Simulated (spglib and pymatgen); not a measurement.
Space group I-4 (No. 82); a = b = 6.043 Å, c = 10.900 Å, α = β = γ = 90.00°

```csv
atom,site,symmetry,x,y,z
Ga,2c,-4..,0.0000,0.5000,0.2500
Ag,2d,-4..,0.5000,0.0000,0.2500
Sn,2b,-4..,0.0000,0.0000,0.5000
Se,8g,1,0.2444,0.2785,0.3814
```

In the conventional cell, repeated periodically, the Sn atom at (0.0000, 0.0000, 0.5000) of the first cell is removed; no atom relaxes.

Question: Give the symmetry of the changed crystal and its independent sites.

Answer: Tetragonal, point group -4 (order 4, from 4), Pearson symbol tP13. Sites in one of the equivalent settings:

Space group P-4 (No. 81); a = b = 6.043 Å, c = 10.900 Å, α = β = γ = 90.00°

```tsv
atom	site	symmetry	x	y	z
Ga	2g	2..	0.0000	0.5000	0.2500
Ag	2g	2..	0.5000	0.0000	0.2500
Sn	1c	-4..	0.5000	0.5000	0.0000
Se	4h	1	0.2444	0.2785	0.3814
Se	4h	1	0.2215	0.7444	0.1186
```

Coordinates from mp-1224876 of the Materials Project (computed, not measured). (spglib and pymatgen; tolerance 0.01 Å.)
